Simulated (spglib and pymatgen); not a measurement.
Er2Ti2O7: one structure

This cell was written in a non-standard basis with a shifted origin.

```xyz
22
Lattice="10.0361 5.0180 5.0180 -5.0180 -5.0180 0.0000 -5.0180 -5.0180 -10.0361" Properties=species:S:1:pos:R:3 pbc="T T T"
Er    -4.8123    -5.4710    -4.9022
Er     5.2238     2.0560     2.6248
Er     2.7148    -0.4530     2.6248
Er    -2.3032    -2.9620     0.1158
O      3.9693     0.8015     1.3703
O      1.4603    -1.7075     0.9365
O     -3.5577    -4.6504    -1.1387
O     -3.5577    -3.7826    -6.1567
O     -1.0487    -4.2165    -1.5726
O      1.4603    -1.7075    -6.1567
O     -0.6149    -1.7075    -1.1387
O     -6.5006    -6.7255    -6.1567
O     -6.0668    -6.2917    -8.6658
O     -9.0096    -9.2345    -8.6658
O     -1.0487    -2.1413    -3.6477
O      1.4603    -1.7075    -3.2139
O     -1.0487    -4.2165    -5.7229
O     -3.1239    -4.2165    -3.6477
Ti     0.2058    -2.9620    -2.3932
Ti     0.2058    -0.4530     0.1158
Ti    -2.3032    -2.9620    -4.9022
Ti     2.7148    -0.4530    -2.3932
```

Task: Find the space group, the conventional cell and the occupied Wyckoff positions.

Result: Cubic, point group m-3m, Pearson symbol cF88; the primitive cell holds 22 atoms. Sites, in one of the equivalent choices of origin:

Space group Fd-3m, origin choice 1 (No. 227); a = b = c = 10.036 Å, α = β = γ = 90.00°

```tsv
atom	site	symmetry	x	y	z
Er	16d	.-3m	0.6250	0.6250	0.6250
Ti	16c	.-3m	0.1250	0.1250	0.1250
O	8b	-43m	0.5000	0.5000	0.5000
O	48f	2.mm	0.0000	0.0000	0.2068
```

Structure: Materials Project mp-5889, relaxed with DFT. Worked out with spglib and pymatgen to 0.01 Å.
